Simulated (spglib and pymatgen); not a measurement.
## CuH6(NCl)2 in Cmcm

Space group Cmcm (No. 63); a = 7.641 Å, b = 10.507 Å, c = 6.012 Å, α = β = γ = 90.00°

```csv
atom,site,symmetry,x,y,z
Cu,4c,m2m,0.0000,0.1123,0.7500
H,16h,1,0.1884,0.3423,0.1131
H,8g,..m,0.1917,0.4793,0.2500
N,8g,..m,0.2392,0.3874,0.2500
Cl,4c,m2m,0.0000,0.1122,0.2500
Cl,4c,m2m,0.0000,0.6602,0.2500
```

Task: How many optical modes are there at Γ, of which symmetry, and which show in IR and Raman spectra?

Result: Point group mmm, 22 atoms in the primitive cell, 66 modes. Γ = 10Ag + 10B1g + 5B2g + 8B3g + 5Au + 8B1u + 10B2u + 10B3u. Acoustic: B1u + B2u + B3u. IR active: 7B1u + 9B2u + 9B3u. Raman active: 10Ag + 10B1g + 5B2g + 8B3g. Silent: 5Au. (Labels as in phonopy's character tables, standard setting.)

The structure is the DFT-relaxed one (GGA, GGA+U or r2SCAN) of Materials Project entry mp-862687. By spglib and pymatgen, symprec 0.01 Å.
